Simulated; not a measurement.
## WSe2 (P6_3/mmc): excitons and absorption by GW and BSE

Wanted: the optical gap of WSe2 (P6_3/mmc), as against its quasiparticle gap.

Method: G0W0 and the Bethe-Salpeter equation on PBE, plane waves, PAW.

The database entry behind the starting cell differs from later determinations by our own check (a about 0.2 % long), so it need not match the best structure at ambient conditions.

**1. The starting structure**

Symmetry: P6_3/mmc, No. 194, hexagonal system. Conventional cell: a = 3.290 Å, b = 3.290 Å, c = 12.970 Å, α = 90.00°, β = 90.00°, γ = 120.00°. Nearest to W lie 6 Se at 2.53 Å. Nearest to Se lie 3 W at 2.53 Å. Farther neighbours and most contacts between anions are not listed.

The cell and positions come from the Crystallography Open Database and are kept as given unless a step says otherwise. Spin-orbit coupling is left out unless a step names it. The default PAW set here is soft_2. Its files were made with PBE.

**2. The shift of the conduction bands**

G0W0 replaces the xc potential by the self-energy, built once from these orbitals. Only a window of levels is corrected, while the sums run over the empty bands that the input names.

This step: G0W0 on PBE, plane waves, PAW.

Input file input.yaml:

```yaml
crystal:
  lattice:
    - [3.29, 0.0, 0.0]
    - [-1.645, 2.8492235785, 0.0]
    - [0.0, 0.0, 12.97]
  atoms:
    - { symbol: W, position: [0.3333333333, 0.6666666667, 0.25] }
    - { symbol: W, position: [0.6666666667, 0.3333333333, 0.75] }
    - { symbol: Se, position: [0.3333333333, 0.6666666667, 0.621] }
    - { symbol: Se, position: [0.6666666667, 0.3333333333, 0.121] }
    - { symbol: Se, position: [0.3333333333, 0.6666666667, 0.879] }
    - { symbol: Se, position: [0.6666666667, 0.3333333333, 0.379] }
kpoints:
  mp_grid: { grid: [6, 6, 2] }
hamiltonian:
  xc: pbe
scf:
  occupations: { method: fixed }
gw:
  n_empty_bands: 507
  ecut_chi: 150
  qp_bands: [v2, c2]
  qp_kpoints: band_edges
  screening: { model: contour_deformation }
```

Started as:

```
> dft run input.yaml --threads 3 --pin off --max-ram 92160MiB --backend cuda --events-out ev --progress --plain --runs-dir out --devices 1 --max-vram 13GiB
```

Numbers of over 12 decimals in the logs are rounded to 6 here.

Output:

```text
GPUs: using 1 of 1 available (devices: 1).
Engine: dft, x86_64-unknown-linux-gnu
Pseudopotentials: kind: paw
Pseudopotential: W, paw, valence charge 14, recommended cutoff 420 eV (normal), W.paw
Pseudopotential: Se, paw, valence charge 16, recommended cutoff 420 eV (normal), Se.paw
Functional definition: PBE
  parameter kappa = 0.804
  parameter beta = 0.066725
  exchange = pbe_x(kappa = kappa, mu = beta*pi^2/3)
  correlation = pbe_c(beta = beta)
device memory: the entry about to start is reckoned to put 2.5 GiB on a device that reports 61.7 GiB free (of which the cap on the GPU budget leaves the run 13.0 GiB)
GPU FFT provider: cuFFT
GPU libraries: cuBLAS 13.8.2, cuFFT 12.4.0, cuSOLVER 12.3.4
Crystal: 6 atoms, lattice volume = 121.580 Å³
Basis set: ecut = 420 eV, 2419 PW (Γ)
Bands: 56, of which v1, the nominal top of the filled ones, is band 46 counted from 1 (45 counted from 0)
Symmetry: 24 space group operations
Space group: P63/mmc (ITA 194), of the structure as read, at distance tolerance 5.0e-5 Å
k-points: 14 of 72
Non-local potential: W, projectors of the file, l = 0: 3, l = 1: 2, l = 2: 2, l = 3: 1
Non-local potential: Se, projectors of the file, l = 0: 2, l = 1: 2, l = 2: 3, l = 3: 1
PAW form: soft (Blöchl's): semilocal exchange-correlation on the pseudo side does not see the compensation charge
PAW one-centre angular grid: W, 590 points (default); XC on 64 Gauss nodes
PAW one-centre angular grid: Se, 590 points (default); XC on 64 Gauss nodes
Initial density: superposition of atomic densities (neutral atoms: chi_scale 0, normalization atom), corrected by the library's trained network
[...]
gw.qp_kpoints: band_edges: 10 of 14 stored k-points solved, in 1 pass; an edge of the gap read off the rows below is read off those points alone
    valence top: of the k-points left out ik 7 came nearest to being solved in a further pass, in band 45 (counted from 1, as in the quasiparticle table): it holds the edge there only if its correction is more favourable than any solved in that band by at least 1.264 eV; those differ by 0.304 eV
    conduction bottom: of the k-points left out ik 4 came nearest to being solved in a further pass, in band 47 (counted from 1, as in the quasiparticle table): it holds the edge there only if its correction is more favourable than any solved in that band by at least 0.576 eV; those differ by 0.104 eV
    ik  band        ε_KS         Σx   Σc(E_QP)       V_xc       Z   E_QP_lin       E_QP  E_QP is
     0    45     11.8899   -18.1406     1.6152   -15.9334  0.7682    11.2917    11.2979  root
     0    46     12.9570   -19.3876     0.3625   -18.7647  0.7523    12.6958    12.6966  root
     0    47     15.5966   -13.8666    -4.2019   -18.2073  0.7556    15.7358    15.7354  root
     0    48     15.5966   -13.8666    -4.2019   -18.2073  0.7556    15.7358    15.7354  root
     1    45     12.7404   -19.0852     0.6031   -18.1680  0.7543    12.4252    12.4264  root
     1    46     12.7404   -19.0852     0.6031   -18.1680  0.7543    12.4252    12.4264  root
     1    47     15.6022   -13.8250    -4.1883   -18.1422  0.7545    15.7314    15.7311  root
     1    48     15.6022   -13.8250    -4.1883   -18.1422  0.7545    15.7314    15.7311  root
[...]
13    45     12.6187   -18.3733     0.3621   -17.7227  0.7520    12.3293    12.3303  root
    13    46     12.6187   -18.3733     0.3621   -17.7227  0.7520    12.3293    12.3303  root
    13    47     14.2841   -15.5713    -3.9742   -19.6909  0.7449    14.4299    14.4296  root
    13    48     14.2841   -15.5713    -3.9742   -19.6909  0.7449    14.4299    14.4296  root
[key lines of the parts left out:]
SCF converged after 6 iterations
Free energy (F): -42649.206099 eV
Fermi energy:    12.956967 eV
```

Elapsed: 62 s, on 1 × NVIDIA H100 80GB HBM3 (shared by 6 runs) with 3 threads of AMD EPYC 7R13 (Zen 3), shared host; peak memory 2.1 GiB; 43 s of CPU time.

This step gave:

* bands summed: 553
* RPA ε∞ on this mesh (eigenvalues): 7.122, 15.30, 15.30
* plane waves in the screening matrix: 523
* q-points in the mesh: 72
* G0W0 gap on the mesh: 1.278 eV
* k of the valence top: 0, 0, 0
* k of the conduction bottom: 0.1667, 0.1667, 0
* starting gap on the mesh: 0.9758 eV
* Z at the valence top: 0.7523
* Z at the conduction bottom: 0.7640
* least direct G0W0 gap on the computed points: 1.946 eV

The gap on the mesh goes from 0.98 eV to 1.28 eV, a correction of +0.30 eV. Between the two edge states, bare exchange in place of the xc potential would open the gap by 4.35 eV, and correlation takes back 4.04 eV.

The least gap on the mesh changes by +0.302 eV and the levels at the start's least direct gap part by 0.421 eV; the latter is taken as a rigid shift (scissors) of the empty bands in the next step.

**3. Excitons and spectrum**

Optical absorption needs the electron-hole interaction, solved here in a basis of vertical transitions on the mesh. The screening is rebuilt for this mesh, statically, with 197 empty bands and 150 eV, which need not match the G0W0 run that gave the shift.

This step: Bethe-Salpeter equation with static RPA screening on PBE, plane waves, PAW.

Changes to input.yaml since step 2:

```diff
@@ -19,6 +19,14 @@
 gw:
-  n_empty_bands: 507
+  n_empty_bands: 197
   ecut_chi: 150
-  qp_bands: [v2, c2]
-  qp_kpoints: band_edges
-  screening: { model: contour_deformation }
+  qp_bands: [v1, c1]
+  qp_kpoints: []
+  bse:
+    transition_bands: [v12, c6]
+    qp_source: scissors
+    spin: both
+    broadening: 0.15
+    e_max: 8
+    de: 0.05
+    n_excitons: 12
+    scissors: 0.421
```

Output:

```text
GPUs: using 1 of 1 available (devices: 1).
[...]
GPU FFT provider: cuFFT
GPU libraries: cuBLAS 13.8.2, cuFFT 12.4.0, cuSOLVER 12.3.4
Crystal: 6 atoms, lattice volume = 121.580 Å³
Basis set: ecut = 420 eV, 2419 PW (Γ)
Bands: 56, of which v1, the nominal top of the filled ones, is band 46 counted from 1 (45 counted from 0)
Symmetry: 24 space group operations
[...]
k-points: 14 of 72
[...]
GPU buffer pool allocated for 51840 grid points (all kernels)
[...]
SCF iter   1: F=—  HF=-42649.193134 eV  |F-HF|=—  |Δ(HF+E_count)|=         —  Δρ=4.34e-3  dr2=5.50e-3  ethr=1.77e-3  ⟨swp⟩=4.9  Hψ=2498  notcnv=0  defer=92
[...]
SCF iter   6: F=-42649.206099 eV  HF=-42649.206099 eV  |F-HF|=3.65e-8  |Δ(HF+E_count)|=   2.01e-6  Δρ=5.87e-6  dr2=6.00e-8  ethr=1.09e-10  ⟨swp⟩=9.3  Hψ=2914  notcnv=0
SCF 1 converged in 6 iterations: F = -42649.206099 eV  dr2 = 6.00e-8
[...]
NSCF: frozen V_eff on 14 k-points
[...]
G₀W₀ screening: q 1/14
[... further progress lines ...]
BSE kernel: spin channel 1/2
BSE solve: spin channel 1/2
BSE kernel: spin channel 2/2
BSE solve: spin channel 2/2
SCF converged after 6 iterations
Free energy (F): -42649.206099 eV
[...]
Internal energy: -42649.206099 eV  (E = F + TS)
E sigma→0 (E₀):  -42649.206099 eV
Fermi energy:    12.956967 eV
[...]
--- Band table (eV; the first three rows and the last of 14) ---
  k-point 0: bands = [... 42 lower, 11.4570, 11.8525, 11.8899, 12.9570, 15.5966, 15.5966, 15.6471, 15.6471, ... 6 higher]
  k-point 1: bands = [... 42 lower, 11.4294, 11.4294, 12.7404, 12.7404, 15.6022, 15.6022, 15.6022, 15.6022, ... 6 higher]
  k-point 2: bands = [... 42 lower, 11.1115, 11.8714, 11.9044, 12.2882, 14.6109, 15.1432, 15.2162, 15.2868, ... 6 higher]
  k-point 13: bands = [... 42 lower, 10.2227, 10.2227, 12.6187, 12.6187, 14.2841, 14.2841, 15.3888, 15.3888, ... 6 higher]
--- G₀W₀: static screening alone, 72 q-points, 197 empty bands' worth ---
[...]
no quasiparticle row is asked (gw.qp_kpoints: []): no self-energy is formed
--- BSE, the full Hamiltonian: transition bands 35..52 (1-based), QP source scissors Δ = 0.4210 eV, η = 0.1500 eV ---
  direct gap over the transition bands E_g = 1.9462 eV
  independent-particle ε₂ (isotropic): the first peak in photon energy that reaches 0.5 of the largest value on the photon grid stands at 3.1000 eV
  singlet: D = 5220 transitions (at most N_k N_v N_c = 72·13·8), matrices of 18.18 MB by symmetry, their asymmetry as assembled 2.41e-13
    solver: dense (5220 poles)
    ε₂ (isotropic): the first peak in photon energy that reaches 0.5 of the largest value on the photon grid stands at 1.8000 eV
    lowest excitons Ω (binding E_g − Ω): Ω1 = 1.7879 eV (0.1583 eV) Ω2 = 1.7879 eV (0.1583 eV) Ω3 = 1.7880 eV (0.1582 eV)
  triplet (exchange-off; dark — its exciton energies are the physical product): D = 5220 transitions (at most N_k N_v N_c = 72·13·8), matrices of 18.18 MB by symmetry, their asymmetry as assembled 2.41e-13
    solver: dense (5220 poles)
[...]
```

Elapsed: 57 s, on 1 × NVIDIA H100 80GB HBM3 (shared by 6 runs) with 3 threads; peak memory 2 GiB; 53 s of CPU time.

bse_excitons_triplet.tsv:

```text
# bse excitons: channel = triplet (dark — its exciton energies are the physical product), n_excitons = 12 (ranked ascending in energy_ev)
# transition_bands = [35, 52] (1-based inclusive; [v12, c6]), kernel dimension D = 5220 (at most N_k N_v N_c = 72 x 13 x 8), memory of the matrices that symmetry leaves = 18176832 bytes
# qp_source = scissors, shift_ev = 0.421000
# broadening_ev = 0.150000
# hamiltonian = full (excitation and de-excitation coupled)
# exchange_cutoff = none
# solver = dense
# direct_gap_ev = 1.946210
# matrix_asymmetry = 2.413032e-13
# rank	energy_ev	weight_ang2	binding_ev
1	1.754893	1.824897e1	0.191317
2	1.754893	1.824897e1	0.191317
3	1.755007	0.000000e0	0.191203
4	1.755007	0.000000e0	0.191203
5	1.931598	0.000000e0	0.014612
6	1.931598	0.000000e0	0.014612
7	1.931600	4.556756e0	0.014609
8	1.931600	4.556756e0	0.014609
9	1.973229	0.000000e0	-0.027019
10	1.973229	0.000000e0	-0.027019
11	1.973231	0.000000e0	-0.027021
12	1.973231	0.000000e0	-0.027021
```

This step gave:

| Property | Result |
| --- | --- |
| RPA ε∞ on this mesh (eigenvalues) | 7.117, 15.27, 15.27 |
| lowest singlet exciton | 1.788 eV |
| binding of the lowest state below the direct gap | 0.1583 eV |
| first strong exciton (over a fiftieth of the strongest listed) | 1.788 eV |
| direct gap of the transition levels | 1.946 eV |
| transitions in the window | 5220 |
| lowest triplet exciton | 1.755 eV |
| triplet binding | 0.1913 eV |

The binding is 0.88 times the screened Coulomb term of one mesh cell (0.18 eV), so it is not shown settled. The estimate is rough where screening is anisotropic.

The lowest singlet stands at 1.788 eV, 0.158 eV under the least direct gap on its mesh.

Singlet. Lines of the exciton spectrum (strongest = 100):

```tsv
position (eV)	lines merged	label	weight, relative
1.788	4	binding 0.158 eV	100
1.944	4	binding 0.002 eV	39
1.973	4	0.027 eV above the gap	0.0
```

Labels count from the least direct gap. A state built on deeper or higher bands can be bound though it lies near or above that gap.

The ε₂ has structure finer than the step of the table below, so its rows give means over 0.25 eV, whole bins alone (the curve runs from 0 to 8 eV). Peaks (eV: height): BSE xx=yy 1.800: 12.4, 3.650: 22.5, 4.500: 14.7, 5.650: 10.5; BSE zz 2.900: 8.09, 3.750: 5.23, 4.450: 5.28, 5.900: 4.27; no interaction, no local fields xx=yy 2.100: 12.1, 3.950: 23.6, 4.700: 16.3, 5.900: 12.5; no interaction, no local fields zz 3.100: 7.08, 4.650: 11.9, 5.750: 13.0.

Lorentzian half-width 0.15 eV; transition window only. Limits: finite bands, cutoff and mesh; no spin-orbit coupling; exciton not shown settled in the k mesh. The ε₂ by photon energy; means over each step:

```tsv
photon energy (eV)	BSE xx=yy	BSE zz	no interaction, no local fields xx=yy	no interaction, no local fields zz
0.25	0.116	0.0197	0.0861	0.0220
0.50	0.251	0.0410	0.183	0.0454
0.75	0.432	0.0658	0.304	0.0716
1.00	0.725	0.0970	0.480	0.103
1.25	1.34	0.140	0.781	0.143
1.50	3.37	0.204	1.46	0.198
1.75	10.1	0.316	3.92	0.282
2.00	8.90	0.561	10.3	0.437
2.25	8.25	1.34	8.99	0.844
2.50	11.9	3.02	7.81	1.95
2.75	17.0	7.15	10.5	3.76
3.00	18.7	6.50	15.7	6.52
3.25	18.0	2.96	16.0	4.98
3.50	20.1	3.55	17.0	4.29
3.75	20.8	4.88	17.7	5.67
4.00	13.7	3.76	21.5	5.92
4.25	12.3	4.06	13.4	5.97
4.50	14.4	4.68	13.5	9.45
4.75	10.9	2.89	15.8	11.7
5.00	7.60	2.47	12.7	10.3
5.25	6.55	2.54	9.13	10.4
5.50	8.31	2.20	7.08	11.5
5.75	8.92	3.33	10.1	12.6
6.00	6.19	3.85	11.1	10.1
6.25	4.75	3.02	7.43	6.70
6.50	4.27	3.09	6.23	7.25
6.75	3.60	2.70	5.01	6.31
7.00	3.32	2.49	4.62	4.56
7.25	2.29	2.59	3.64	3.72
7.50	1.48	2.55	2.58	4.28
7.75	1.01	3.19	1.76	3.05
```

(Continued in part 2 of 2.)

[Paths, hosts, dates, memory and timing lines, banners, echoed tables and standing remarks are left out of the program output.]

[Logs are printed without paths, hosts, clocks, repeated set-up lines and the standing remarks that a program may print on its own settings, such as how far it seeks lower states.]

[Runs of the session that timed out or met a known fault of the program may be left out.]

[Cells called generated may have been cut or substituted from an entry of the Crystallography Open Database or the Materials Project.]

[Hosts, paths, dates, database ids (printed as entryN), source tags and the programs' standing remarks are cut or masked in the printed files.]
